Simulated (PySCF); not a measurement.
Gas-phase reaction: Si2O(OH)6 + 3 C4H6 (butadiene) → 2 Si(CH3)4 + 3 CO2 + CO

Method: PySCF energies (xtb for GFN2) plus ideal-gas RRHO corrections (1 bar). † marks an energy on the PBE0/def2-TZVP geometry and frequencies; other levels use their own. 6-31G* has spherical d functions here. All species are closed-shell singlets. B3LYP is the form with VWN-RPA correlation. Si2O(OH)6: computed as isolated molecules; such fragments, hydroxides, amides, oligomers or adducts are transient or little studied in the gas.

```json
[
 {"level": "B3LYP/6-31G*", "ΔH°(298 K), kJ": "173"},
 {"level": "BLYP/def2-TZVP†", "ΔH°(298 K), kJ": "(withheld)"},
 {"level": "GFN2-xTB", "ΔH°(298 K), kJ": "589"},
 {"level": "HF/def2-TZVP†", "ΔH°(298 K), kJ": "(withheld)"},
 {"level": "PBE/def2-SVP", "ΔH°(298 K), kJ": "(withheld)"},
 {"level": "PBE/def2-TZVP†", "ΔH°(298 K), kJ": "(withheld)"},
 {"level": "PBE0/def2-SVP†", "ΔH°(298 K), kJ": "172"},
 {"level": "r2SCAN/def2-TZVP†", "ΔH°(298 K), kJ": "317"},
 {"level": "LDA/def2-TZVP†", "ΔH°(298 K), kJ": "416"},
 {"level": "ωB97X-V/def2-TZVP†", "ΔH°(298 K), kJ": "290"}
]
```

Q: Some entries are withheld; supply them.

A: 
- BLYP/def2-TZVP†, ΔH°(298 K), kJ: 262
- HF/def2-TZVP†, ΔH°(298 K), kJ: 337
- PBE/def2-SVP, ΔH°(298 K), kJ: 129
- PBE/def2-TZVP†, ΔH°(298 K), kJ: 244
